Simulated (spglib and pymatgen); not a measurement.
```cif
data_Cd16Pt16Y64
_chemical_formula_sum 'Y64 Cd16 Pt16'
_space_group_name_H-M_alt 'F-43m'
_space_group_IT_number 216
_space_group_name_Hall 'F -4 2 3'
_cell_length_a 13.71617
_cell_length_b 13.71617
_cell_length_c 13.71617
_cell_angle_alpha 90.000
_cell_angle_beta 90.000
_cell_angle_gamma 90.000
loop_
_atom_site_label
_atom_site_type_symbol
_atom_site_symmetry_multiplicity
_atom_site_Wyckoff_symbol
_atom_site_fract_x
_atom_site_fract_y
_atom_site_fract_z
_atom_site_occupancy
Y1 Y 16 e 0.89772 0.89772 0.89772 1
Y2 Y 24 g 0.05989 0.25000 0.25000 1
Y3 Y 24 f 0.00000 0.00000 0.31360 1
Cd1 Cd 16 e 0.66875 0.66875 0.66875 1
Pt1 Pt 16 e 0.10690 0.10690 0.10690 1
```

Task: Do the factor-group analysis of the Γ-point phonons.

Result: Point group -43m, 24 atoms in the primitive cell, 72 modes. Γ = 5A1 + 5E + 7T1 + 12T2. Acoustic: T2. IR active: 11T2. Raman active: 5A1 + 5E + 11T2. Silent: 7T1. (Labels as in phonopy's character tables, standard setting.)

Task: Can this crystal be polar, piezoelectric or chiral, and how many independent tensor components has it?

Result: 
```
Property                                                                               Result
------------------------  -------------------------------------------------------------------
Point group                                                                              -43m
Centre of inversion                                                                        no
Chiral (Sohncke) group                                                                     no
Spontaneous polarisation                                                            forbidden
Dielectric tensor                                       1 independent; non-zero ε11, ε22, ε33
Piezoelectric tensor                                    1 independent; non-zero d14, d25, d36
Elastic tensor            3 independent; non-zero C11, C12, C13, C22, C23, C33, C44, C55, C66
```

(Cartesian frame: a along x, b in the xy plane; Voigt indices.)

The structure is the DFT-relaxed one (GGA, GGA+U or r2SCAN) of Materials Project entry mp-1207813. Analysis: spglib and pymatgen, 0.01 Å.
